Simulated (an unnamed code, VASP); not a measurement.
**Cross-check of SnTe2 between VASP and the unnamed code**

One calculation is typed for both programs; each brings its own data sets. How far apart do they land? The cell is generated by rule, not measured, and may not be a known phase. The cell is taken from a series of runs on this material, whose earlier steps may have relaxed, scaled, displaced or heated it; both programs get it as it stands.

Method: plane waves, with VASP 6.6.1 beside it; PBE, in the unnamed code.

The structure was built from a prototype and need not be the compound's stable phase.

### Step 1. Starting point

It takes space group P2/m (No. 10, monoclinic). Conventional cell: a = 9.981 Å, b = 4.424 Å, c = 9.981 Å, α = 90.00°, β = 90.00°, γ = 90.00°. Nearest to Sn lie 6 Te at 2.77 to 3.28 Å. Sn has 6 Te at 2.91 to 3.19 Å nearest. Te has 3 Sn at 2.77 to 2.97 Å nearest. Nearest to Te lie 3 Sn at 3.01 to 3.28 Å. Nearest to Te lie 3 Sn at 2.91 to 3.04 Å. Te has 3 Sn at 3.07 to 3.19 Å nearest. Farther neighbours and most contacts between anions are not listed.

### Step 2. VASP: single point, PBE, pair 1

With cell and atoms fixed, the geometry can't cause a difference; cores, projectors, grids and the points listed under the comparison can.

Lines of VASP's logs that name or quote its potential files are left out.

Input file INCAR:

```
SYSTEM = SnTe2
PREC = Accurate
ENCUT = 500
EDIFF = 1E-06
NELM = 120
ISMEAR = 1
SIGMA = 0.2
LREAL = .FALSE.
ALGO = Normal
GGA = PE
NBANDS = 64
LORBIT = 11
LWAVE = .FALSE.
LCHARG = .FALSE.
ISIF = 2
LASPH = .TRUE.
GGA_COMPAT = .FALSE.
KPAR = 2
```

Input file POSCAR:

```
SnTe2
1.0
    0.0000000000      0.0000000000     -4.4240602484
   -7.0577214653     -7.0577214653      0.0000000000
   -7.0577214653      7.0577214653      0.0000000000
Sn Te
4 8
Direct
    0.0000000000      0.4715339923      0.4997064581
    0.0000000000      0.0284660077      0.0002935419
    0.5000000000      0.0005368548      0.4844353310
    0.5000000000      0.4994631452      0.0155646690
    0.0000000000      0.1955010174      0.5246409645
    0.0000000000      0.7003603635      0.9753590355
    0.0000000000      0.7996396365      0.5246409645
    0.0000000000      0.3044989826      0.9753590355
    0.5000000000      0.9549344811      0.1966021916
    0.5000000000      0.5450655189      0.6992591893
    0.5000000000      0.9549344811      0.8007408107
    0.5000000000      0.5450655189      0.3033978084
```

Input file KPOINTS:

```
Automatic mesh
0
Gamma
8 4 4
0 0 0
```

The projector-augmented-wave data sets are Sn_d and Te (PBE family, release 64).

On the command line:

```bash
$ mpirun -np 2 vasp_std
```

Numbers of over 12 decimals in the logs are rounded to 6 here.

The log of the run:

```text
[banner, memory and clock lines left out]
running    2 mpi-ranks, on    1 nodes
 distrk:  each k-point on    1 cores,    2 groups
 distr:  one band on    1 cores,    1 groups

 POSCAR found type information on POSCAR SnTe
 POSCAR found :  2 types and      12 ions
 LDA part: xc-table for (Slater+PW92), standard interpolation
 POSCAR, INCAR and KPOINTS ok, starting setup
 FFT: planning ... GRIDC
 FFT: planning ... GRID_SOFT
 FFT: planning ... GRID
 WAVECAR not read
 entering main loop
       N       E                     dE             d eps       ncg     rms          rms(c)
DAV:   1     0.945157430278E+03    0.94516E+03   -0.41813E+04  6400   0.165E+03
DAV:   2     0.114227102764E+03   -0.83093E+03   -0.80730E+03  6664   0.403E+02
DAV:   3    -0.297414518800E+02   -0.14397E+03   -0.13966E+03  7456   0.171E+02
DAV:   4    -0.398581172298E+02   -0.10117E+02   -0.99020E+01  7504   0.451E+01
DAV:   5    -0.402702861341E+02   -0.41217E+00   -0.41034E+00  9016   0.933E+00    0.118E+01
DAV:   6    -0.399151942349E+02    0.35509E+00   -0.85016E-01  8000   0.513E+00    0.837E+00
DAV:   7    -0.399207154649E+02   -0.55212E-02   -0.46526E-01  8352   0.254E+00    0.759E-01
DAV:   8    -0.399062392298E+02    0.14476E-01   -0.87851E-02  7504   0.147E+00    0.854E-01
DAV:   9    -0.399067590965E+02   -0.51987E-03   -0.11628E-02  8288   0.313E-01    0.543E-01
DAV:  10    -0.399074944465E+02   -0.73535E-03   -0.78124E-04  7536   0.110E-01    0.236E-01
DAV:  11    -0.399075189854E+02   -0.24539E-04   -0.60516E-04  7960   0.110E-01    0.418E-02
DAV:  12    -0.399075466241E+02   -0.27639E-04   -0.25033E-04  7768   0.461E-02    0.386E-02
DAV:  13    -0.399075557787E+02   -0.91545E-05   -0.12384E-05  7320   0.133E-02    0.194E-02
DAV:  14    -0.399075636437E+02   -0.78650E-05   -0.11485E-05  6280   0.103E-02    0.654E-03
DAV:  15    -0.399075631503E+02    0.49338E-06   -0.76015E-07  4400   0.494E-03
   1 F= -.39907563E+02 E0= -.39910578E+02  d E =0.904519E-02
```

OUTCAR, selected parts (step 2):

```text
ion  position               nearest neighbor table
   1  0.000  0.472  0.500-   5 2.77  12 3.04  12 3.04  10 3.07  10 3.07   7 3.28
   2  0.000  0.028  0.000-   8 2.77   9 3.04   9 3.04  11 3.07  11 3.07   6 3.28
   3  0.500  0.001  0.484-   9 2.91   5 2.97   5 2.97   7 3.01   7 3.01  11 3.19
   4  0.500  0.499  0.016-  12 2.91   8 2.97   8 2.97   6 3.01   6 3.01  10 3.19
   5  0.000  0.196  0.525-   1 2.77   3 2.97   3 2.97
   6  0.000  0.700  0.975-   4 3.01   4 3.01   2 3.28
   7  0.000  0.800  0.525-   3 3.01   3 3.01   1 3.28
   8  0.000  0.304  0.975-   2 2.77   4 2.97   4 2.97
   9  0.500  0.955  0.197-   3 2.91   2 3.04   2 3.04
  10  0.500  0.545  0.699-   1 3.07   1 3.07   4 3.19
  11  0.500  0.955  0.801-   2 3.07   2 3.07   3 3.19
  12  0.500  0.545  0.303-   4 2.91   1 3.04   1 3.04

  LATTYP: Found a simple tetragonal cell.
 ALAT       =     9.9811254157
 C/A-ratio  =     0.4432426269

 Subroutine GETGRP returns: Found  4 space group operations
 (whereof  2 operations were pure point group operations)

The static configuration has the point symmetry C_1h.
 The point group associated with its full space group is C_2h.

 Found     50 irreducible k-points:

   k-points           NKPTS =     50   k-points in BZ     NKDIM =     50   number of bands    NBANDS=     64

   dimension x,y,z NGX =    32 NGY =   80 NGZ =   80
   dimension x,y,z NGXF=    64 NGYF=  160 NGZF=  160

   ENCUT  =  500.0 eV  36.75 Ry    6.06 a.u.   8.07 18.20 18.20*2*pi/ulx,y,z

   NELECT =     104.0000    total number of electrons

 k-points in reciprocal lattice and weights: Automatic mesh
   0.00000000  0.00000000  0.00000000       0.008
   0.12500000  0.00000000  0.00000000       0.016
   0.25000000  0.00000000  0.00000000       0.016
   0.37500000  0.00000000  0.00000000       0.016
   0.50000000  0.00000000  0.00000000       0.008
   0.00000000  0.25000000  0.00000000       0.016
   0.00000000  0.00000000  0.25000000       0.016
   0.12500000  0.25000000  0.00000000       0.031
   0.12500000  0.00000000  0.25000000       0.031
[...]
0.37500000  0.50000000  0.50000000       0.016
   0.50000000  0.50000000  0.50000000       0.008

 average (electrostatic) potential at core
       1-102.7372       2-102.7372       3-102.7402       4-102.7402       5 -89.5499
       6 -89.7153       7 -89.7153       8 -89.5499       9 -89.6036      10 -89.6637
      11 -89.6637      12 -89.6036

 E-fermi :   4.5037

 k-point     1 :       0.0000    0.0000    0.0000
  band No.  band energies     occupation
    ...
     48       3.8045      2.00001
     49       3.8393      2.00003
     50       3.8671      2.00006
     51       3.8795      2.00009
     52       4.1957      2.05166
     53       4.5680      0.48618
     54       4.7676     -0.06850
     55       5.0104     -0.00199
     56       5.0612     -0.00058
     57       6.6354     -0.00000
    ...

 k-point     2 :       0.1250    0.0000    0.0000
  band No.  band energies     occupation
    ...
     48       3.7079      2.00000
     49       4.1047      2.01624
     50       4.1861      2.04723
     51       4.4088      1.71188
     52       4.5005      1.02789
     53       4.7478     -0.07091
     54       4.9744     -0.00435
     55       5.1576     -0.00004
     56       5.4834     -0.00000
     57       6.8771     -0.00000
    ...

 k-point     3 :       0.2500    0.0000    0.0000
  band No.  band energies     occupation
    ...
     47       3.6672      2.00000
     48       3.8030      2.00001
     49       3.9997      2.00211
     50       4.0695      2.00885
     51       4.1414      2.02798
     52       4.6094      0.22961
     53       4.8607     -0.03006
     54       5.1065     -0.00017
     55       5.1728     -0.00002
     56       5.7095     -0.00000
    ...

  Total       -0.3020313     -0.0540393     -2.5994203      3.8096129      0.0000000      0.0000000
  in kB       -1.0979498     -0.1964445     -9.4494608     13.8487756      0.0000000      0.0000000
  external PRESSURE =      -3.5812851 kB  Pullay stress =       0.0000000 kB

  energy-cutoff  :      500.00
  volume of cell :      440.74
      direct lattice vectors                 reciprocal lattice vectors
     0.000000000  0.000000000 -4.424060248     0.000000000  0.000000000 -0.226036705
    -7.057721465 -7.057721465  0.000000000    -0.070844394 -0.070844394  0.000000000
    -7.057721465  7.057721465  0.000000000    -0.070844394  0.070844394  0.000000000

 POSITION                                       TOTAL-FORCE (eV/Angst)
 -----------------------------------------------------------------------------------
     -6.85474      0.19883      0.00000        -0.434925     -0.452260      0.000000
     -0.20298     -0.19883      0.00000         0.434925      0.452260      0.000000
     -3.42280      3.41522     -2.21203         0.112181      0.176037      0.000000
     -3.63492     -3.41522     -2.21203        -0.112181     -0.176037      0.000000
     -5.08256      2.32298      0.00000         0.206006      0.533565      0.000000
    -11.82676      1.94086      0.00000         0.224946      0.074775      0.000000
     -9.34640     -1.94086      0.00000        -0.224946     -0.074775      0.000000
     -9.03288      4.73474      0.00000        -0.206006     -0.533565      0.000000
     -8.12723     -5.35210     -2.21203         0.329004     -0.204895      0.000000
     -8.78210      1.08826     -2.21203         0.184632     -0.223016      0.000000
    -12.39107     -1.08826     -2.21203        -0.184632      0.223016      0.000000
     -5.98822     -1.70562     -2.21203        -0.329004      0.204895      0.000000
 -----------------------------------------------------------------------------------
    total drift:                               -0.000000     -0.000000     -0.000000

  FREE ENERGIE OF THE ION-ELECTRON SYSTEM (eV)
  ---------------------------------------------------
  free  energy   TOTEN  =       -39.9075631503 eV

  energy  without entropy=      -39.9166083381  energy(sigma->0) =      -39.91057821

 total charge
# of ion       s       p       d       tot
------------------------------------------
    1        1.194   0.905  10.013  12.113
    2        1.194   0.905  10.013  12.113
    3        1.192   0.903  10.020  12.115
    4        1.192   0.903  10.020  12.115
    5        1.391   1.971   0.023   3.386
    6        1.409   1.868   0.022   3.299
    7        1.409   1.868   0.022   3.299
    8        1.391   1.971   0.023   3.386
    9        1.400   1.916   0.021   3.337
   10        1.409   1.866   0.021   3.296
   11        1.409   1.866   0.021   3.296
   12        1.400   1.916   0.021   3.337
--------------------------------------------------
tot         15.988  18.861  40.242  75.090

[... 3 further parts left out ...]
```

The run ends at a pressure of -0.36 GPa, with forces up to 0.63 eV/Å.

### Step 3. The unnamed code: single point, PBE, pair 1

The unnamed code runs on its default PAW (the set named soft_2) files.

The same cell, functional, mesh and smearing now go to the unnamed code, which takes its cutoff from its data sets.

Input file input.yaml:

```yaml
crystal:
  lattice:
    - [0.0, 0.0, -4.4240602484]
    - [-7.0577214653, -7.0577214653, 0.0]
    - [-7.0577214653, 7.0577214653, 0.0]
  atoms:
    - { symbol: Sn, position: [0.0, 0.4715339923, 0.4997064581] }
    - { symbol: Sn, position: [0.0, 1.0284660077, 1.0002935419] }
    - { symbol: Sn, position: [0.5, 1.0005368548, 0.484435331] }
    - { symbol: Sn, position: [0.5, 0.4994631452, 0.015564669] }
    - { symbol: Te, position: [0.0, 0.1955010174, 0.5246409645] }
    - { symbol: Te, position: [0.0, 0.7003603635, -0.0246409645] }
    - { symbol: Te, position: [0.0, 0.7996396365, 0.5246409645] }
    - { symbol: Te, position: [0.0, 0.3044989826, -0.0246409645] }
    - { symbol: Te, position: [0.5, -0.0450655189, 0.1966021916] }
    - { symbol: Te, position: [0.5, 0.5450655189, 0.6992591893] }
    - { symbol: Te, position: [0.5, -0.0450655189, 0.8007408107] }
    - { symbol: Te, position: [0.5, 0.5450655189, 0.3033978084] }
kpoints:
  mp_grid: { grid: [8, 4, 4] }
hamiltonian:
  xc: pbe
scf:
  occupations: { method: methfessel_paxton, width: 0.2 }
output:
  forces: true
  stress: true
  eigenvalues: true
```

On the command line:

```bash
$ dft run input.yaml --threads 4 --pin off --max-ram 14336MiB --backend cpu --events-out ev --progress --plain --runs-dir out
```

The log of the run:

```text
Engine: dft, aarch64-unknown-linux-gnu
Pseudopotentials: kind: paw
Pseudopotential: Sn, paw, valence charge 14, recommended cutoff 420 eV (normal), Sn.paw
Pseudopotential: Te, paw, valence charge 16, recommended cutoff 420 eV (normal), Te.paw
Functional definition: PBE
  parameter kappa = 0.804
  parameter beta = 0.066725
  exchange = pbe_x(kappa = kappa, mu = beta*pi^2/3)
  correlation = pbe_c(beta = beta)
Crystal: 12 atoms, lattice volume = 440.738 Å³
Basis set: ecut = 420 eV, 8627 PW (Γ), exchange–correlation on 60×144×144 points (8 copies of the dense FFT grid, shifted against one another)
Bands: 111, of which v1, the nominal top of the filled ones, is band 92 counted from 1 (91 counted from 0)
Symmetry: 4 space group operations
Space group: P2/m (ITA 10), of the structure as read, at distance tolerance 7.6e-5 Å
k-points: 50 of 128
Non-local potential: Sn, projectors of the file, l = 0: 2, l = 1: 2, l = 2: 2, l = 3: 2
Non-local potential: Te, projectors of the file, l = 0: 2, l = 1: 2, l = 2: 2, l = 3: 2
PAW form: soft (Blöchl's): semilocal exchange-correlation on the pseudo side does not see the compensation charge
PAW one-centre angular grid: Sn, 590 points (default); XC on 64 Gauss nodes
PAW one-centre angular grid: Te, 590 points (default); XC on 64 Gauss nodes
Initial density: superposition of atomic densities (neutral atoms: chi_scale 0, normalization atom), corrected by the library's trained network
Initial wavefunctions: pseudopotential atomic-orbital guess
Functional: x = pbe(κ = 0.804, μ = 0.219515), c = pbe(β = 0.066725)
SCF iter   1: F=—  HF=-79935.908396 eV  |F-HF|=—  |Δ(HF+E_count)|=         —  Δρ=2.66e-3  dr2=1.06e-1  ethr=1.77e-3  ⟨swp⟩=7.2  Hψ=21901  notcnv=0
preconditioner: auto → LDOS  [metal: Δε(μ)=0.004 eV  Ē_g=8.033 eV  σ=0.200 eV  W_gap=0.02  n_scr=94 (ndim 8)  ℏωp=14.2 eV  f_vac=0.082  D(μ)=6.23/eV (n_scr^D=30)  β→1.0]
SCF iter   2: F=—  HF=-79935.897277 eV  |F-HF|=—  |Δ(HF+E_count)|=   1.11e-2  S|Δr|=    0.00e0  Δρ=1.40e-3  dr2=1.62e-2  ethr=5.78e-5  ⟨swp⟩=2.6  Hψ=10504  notcnv=0  defer=1
SCF iter   3: F=—  HF=-79935.893774 eV  |F-HF|=—  |Δ(HF+E_count)|=   3.50e-3  S|Δr|=    0.00e0  Δρ=5.98e-4  dr2=3.46e-3  ethr=8.81e-6  ⟨swp⟩=2.0  Hψ=9369  notcnv=0  defer=1
SCF iter   4: F=—  HF=-79935.893007 eV  |F-HF|=—  |Δ(HF+E_count)|=   7.67e-4  S|Δr|=    0.00e0  Δρ=1.34e-4  dr2=1.61e-4  ethr=1.88e-6  ⟨swp⟩=2.0  Hψ=9359  notcnv=0  defer=1
SCF iter   5: F=—  HF=-79935.892981 eV  |F-HF|=—  |Δ(HF+E_count)|=   2.53e-5  S|Δr|=    0.00e0  Δρ=3.82e-5  dr2=2.02e-5  ethr=8.76e-8  ⟨swp⟩=2.0  Hψ=7757  notcnv=0  defer=1
SCF iter   6: F=—  HF=-79935.892950 eV  |F-HF|=—  |Δ(HF+E_count)|=   3.18e-5  S|Δr|=    0.00e0  Δρ=1.42e-5  dr2=1.52e-6  ethr=1.10e-8  ⟨swp⟩=2.0  Hψ=7788  notcnv=0  defer=1
SCF iter   7: F=-79935.892949 eV  HF=-79935.892949 eV  |F-HF|=3.43e-9  |Δ(HF+E_count)|=   1.73e-7  S|Δr|=    0.00e0  Δρ=3.37e-6  dr2=6.38e-8  ethr=5.43e-11  ⟨swp⟩=10.7  Hψ=30082  notcnv=0
SCF 1 converged in 7 iterations: F = -79935.892949 eV  dr2 = 6.38e-8
  greatest PAW one-centre occupation: 0.998 electrons in one spin orbital (limit 2), on the Te atom at site 7 (counted from 0), in its partial waves of l = 2
SCF converged after 7 iterations
Stability not checked: this state was not tested for a lower state beside it, because cold or Methfessel-Paxton smearing, or corrected tetrahedra, fill the levels in a way that the test cannot read (fill_not_monotonic; see scf.lower_state_search)
Free energy (F): -79935.892949 eV
Harris-Foulkes:  -79935.892949 eV  (|F-HF|=3.43e-9)
Internal energy: -79935.901821 eV  (E = F + TS)
E sigma→0 (E₀):  -79935.895167 eV
Entropy (-TS):   0.008871 eV (0.739 meV/atom)
Fermi energy:    6.919646 eV
Step filling:    the computed levels leave a gap of 0.0055 eV = 0.0 smearing widths at the electron count; against every level under it full and every level over it empty, smearing changes F+E_penalty+E_count by +2.387 meV and its σ→0 estimate by +0.169 meV
--- Per-component energies (eV) ---
  E_band       = -2807.987546
  E_kinetic    = 2181.012365
  E_local      = -16359.303417  (includes V_loc(G=0)·N_el)
  E_nonlocal   = -2609.907862
  E_hartree    = 9827.362056
  E_xc         = -2516.266293
  E_vxc        = -1206.248239  (∫ρ·V_xc dr)
  E_paw        = -53848.671405  (= ΣΔE_a)
  E_vpaw       = -4468.259349  (= ΣTr[D̂ρ^β])
  E_aug_tail   = -0.001475  (compensation charges beyond the density's cutoff)
  E_ewald      = -16610.125791
  E_smearing   = 0.008871  (= −TS)
  E_closure    = -0.000000  (closes the sum)
  Σ components = -79935.892949   (vs F -79935.892949, Δ=0.00e0)
--- Forces (eV/Å), atoms counted from 1 ---
  atom   1  Sn    -0.42966120    -0.45054144     0.00000000
  atom   2  Sn     0.42966120     0.45054144     0.00000000
  atom   3  Sn     0.11477775     0.17149412     0.00000000
  atom   4  Sn    -0.11477775    -0.17149412     0.00000000
  atom   5  Te     0.20201026     0.53510598     0.00000000
  atom   6  Te     0.22826547     0.07843134     0.00000000
  atom   7  Te    -0.22826547    -0.07843134     0.00000000
  atom   8  Te    -0.20201026    -0.53510598     0.00000000
  atom   9  Te     0.32949852    -0.20447154     0.00000000
  atom  10  Te     0.18721258    -0.22319287     0.00000000
  atom  11  Te    -0.18721258     0.22319287     0.00000000
  atom  12  Te    -0.32949852     0.20447154     0.00000000
  max |Σ_I F_I| component: 1.39e-16 eV/Å
--- Stress (GPa, compression-positive) ---
       -0.091643       1.385920       0.000000
        1.385920      -0.002336       0.000000
        0.000000       0.000000      -0.935292
  P = ⅓ Tr σ = -0.3431 GPa (-3.431 kbar)
--- Band table (eV; the first three rows and the last of 50) ---
  k-point 0: bands = [... 88 lower, 6.2529, 6.2817, 6.2918, 6.6103, 6.9809, 7.1854, 7.4287, 7.4753, ... 15 higher]
  k-point 1: bands = [... 88 lower, 6.3004, 6.3431, 6.4922, 6.4969, 6.9759, 7.2750, 7.4729, 7.5138, ... 15 higher]
  k-point 2: bands = [... 88 lower, 6.3335, 6.4120, 6.4246, 6.5990, 7.0614, 7.2955, 7.5074, 7.5643, ... 15 higher]
  k-point 49: bands = [... 88 lower, 6.3423, 6.3807, 6.5664, 6.6908, 7.5599, 7.6352, 7.6356, 7.6867, ... 15 higher]
```

It took 32 s on 4 threads of Arm Neoverse V2, shared host; peak memory 2.2 GiB.

The run ends at a pressure of -0.34 GPa, with forces up to 0.62 eV/Å.

### Step 4. Comparison

Known differences besides the potentials themselves: the data sets hold 184 valence electrons in the unnamed code (on its default PAW (the set named soft_2) files) and 104 in VASP; the cutoff is 420 eV in the unnamed code and 500 eV in VASP. Total energies have different zeros and are not compared.

The two programs side by side:

```
      quantity  unnamed  VASP  difference
pressure (GPa)   -0.34  -0.36       +0.02
```

Forces on 8 of the 12 atoms, those with the largest forces and the largest differences (eV/Å; atoms numbered as in POSCAR):

```
atom        unnamed x, y, z           VASP x, y, z
 Sn1  -0.430, -0.451, 0.000  -0.435, -0.452, 0.000
 Sn2    0.430, 0.451, 0.000    0.435, 0.452, 0.000
 Sn3    0.115, 0.171, 0.000    0.112, 0.176, 0.000
 Te5    0.202, 0.535, 0.000    0.206, 0.534, 0.000
 Te8  -0.202, -0.535, 0.000  -0.206, -0.534, 0.000
 Te9   0.329, -0.204, 0.000   0.329, -0.205, 0.000
Te11   -0.187, 0.223, 0.000   -0.185, 0.223, 0.000
Te12   -0.329, 0.204, 0.000   -0.329, 0.205, 0.000
```

The forces differ by 2.4 meV/Å r.m.s., which is 1.0 % of the r.m.s. force of 0.242 eV/Å (both taken over all components).

(Continued in part 2 of 2.)

[Lines on the potential files, build, host, timing and source positions are cut from VASP's logs without a mark.]

[Logs are printed without paths, hosts, clocks, repeated set-up lines and the standing remarks that a program may print on its own settings, such as how far it seeks lower states.]

[Hosts, paths, dates, database ids (printed as entryN), source tags and the programs' standing remarks are cut or masked in the printed files.]

[VASP runs that did not converge can be left out without a line of their own.]
